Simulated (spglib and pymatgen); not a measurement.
The cell below is in an arbitrary setting: basis, origin, orientation and order of atoms are not standard.

```
CELL_PARAMETERS angstrom
      4.46089     0.82909    -1.90533
      3.99834    -0.37040     2.84488
      1.09125   -20.29022     0.08086
ATOMIC_POSITIONS crystal
  Nd 0.25484 0.96229 0.82418
  Nd 0.17151 0.37896 0.07418
  Nd 0.08818 0.79563 0.32418
  Nd 0.67151 0.87896 0.57418
  Ni 0.96118 0.25595 0.53052
  Ni 0.65104 0.56621 0.72032
  Ni 0.54850 0.66863 0.11784
  Ni 0.42151 0.12896 0.32418
  Ni 0.92151 0.62896 0.82418
  Ni 0.58818 0.29563 0.82418
  Ni 0.85876 0.85831 0.92804
  Ni 0.48425 0.89961 0.22032
  Ni 0.85876 0.35849 0.92804
  Ni 0.79452 0.08929 0.03052
  Ni 0.19216 0.19170 0.42804
  Ni 0.75484 0.46229 0.32418
  Ni 0.98444 0.39942 0.22032
  Ni 0.69197 0.19170 0.42804
  Ni 0.65104 0.06603 0.72032
  Ni 0.48425 0.39942 0.22032
  Ni 0.35858 0.35849 0.92804
  Ni 0.38184 0.50197 0.61784
  Ni 0.69197 0.69189 0.42804
  Ni 0.15086 0.56621 0.72032
  Sn 0.09223 0.12490 0.66157
  Sn 0.41745 0.79968 0.98679
  Sn 0.25079 0.63302 0.48679
  Sn 0.92557 0.95824 0.16157
```

Find the space group, the conventional cell and the occupied Wyckoff positions.

Hexagonal, point group 6/mmm, Pearson symbol hP28; the primitive cell holds 28 atoms. Sites, in one of the equivalent choices of origin:

Space group P6₃/mmc (No. 194); a = b = 4.9211 Å, c = 19.7148 Å, α = β = 90.00°, γ = 120.00°

| atom | site | symmetry | x | y | z |
|---|---|---|---|---|---|
| Nd | 2c | -6m2 | 0.3333 | 0.6667 | 0.2500 |
| Nd | 2a | -3m. | 0.0000 | 0.0000 | 0.0000 |
| Ni | 2b | -6m2 | 0.0000 | 0.0000 | 0.2500 |
| Ni | 2d | -6m2 | 0.6667 | 0.3333 | 0.2500 |
| Ni | 4f | 3m. | 0.6667 | 0.3333 | 0.0437 |
| Ni | 12k | .m. | 0.3332 | 0.1666 | 0.1461 |
| Sn | 4f | 3m. | 0.3333 | 0.6667 | 0.0874 |

The structure is the DFT-relaxed one (GGA, GGA+U or r2SCAN) of Materials Project entry mp-1192615. (spglib and pymatgen; tolerance 0.01 Å.)
